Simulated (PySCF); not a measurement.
Gas-phase reaction: N2 + 2 SiCl3 + 4 H → 2 SiCl3NH2

Computed with PySCF and rigid-rotor harmonic-oscillator thermochemistry at 1 bar. † marks an energy on the PBE0/def2-TZVP geometry and frequencies; other levels use their own. MP2 and CCSD(T) freeze the core. 6-31G* has spherical d functions here. Open shells (unrestricted): SiCl3 (multiplicity 2), H (multiplicity 2); the rest are closed-shell singlets. B3LYP is the form with VWN-RPA correlation. SiCl3NH2: computed as isolated molecules; such fragments, hydroxides, amides, oligomers or adducts are transient or little studied in the gas. MP2 isn't extrapolated to the basis-set limit; its ΔH°(298 K) is -1282.3 kJ in def2-SVP and -1376.3 kJ in def2-TZVPP. CCSD(T) isn't extrapolated to the basis-set limit; its ΔH°(298 K) is -1306.2 kJ in def2-SVP and -1397.8 kJ in def2-TZVPP. The harmonic model lacks anharmonicity and excited electronic states, which grow with temperature; levels with a mode under 35 cm⁻¹ are left out. Internal rotation in SiCl3NH2 is treated as a harmonic vibration of one conformer, which makes the entropy rough.

ΔH° and ΔS° at 298 K: B3LYP/6-31G* -1343 kJ, -575 J/K; B3LYP/def2-TZVP† -1370 kJ, -571 J/K; CCSD(T)/def2-SVP† -1306 kJ, -571 J/K; HF/def2-TZVP† -1094 kJ, -571 J/K; M06-2X/def2-TZVP† -1400 kJ, -571 J/K; MP2/def2-TZVPP† -1376 kJ, -571 J/K.

With the heat capacities included, give log10 K (1 bar) at 800, 1400, 1800, 2000, 2500 K from B3LYP/6-31G*, B3LYP/def2-TZVP†, CCSD(T)/def2-SVP†, HF/def2-TZVP†, M06-2X/def2-TZVP†, MP2/def2-TZVPP†.


```
T (K)  B3LYP/6-31G*  B3LYP/def2-TZVP†  CCSD(T)/def2-SVP†  HF/def2-TZVP†  M06-2X/def2-TZVP†  MP2/def2-TZVPP†
-----  ------------  ----------------  -----------------  -------------  -----------------  ---------------
800            57.0              59.0               54.9           41.0               61.0             59.4
1400           19.1              20.3               17.9           10.0               21.4             20.6
1800            7.8               8.9                7.0            0.8                9.7              9.0
2000            3.9               4.9                3.2           -2.4                5.6              5.0
2500           -3.2              -2.3               -3.7           -8.1               -1.7             -2.2
```
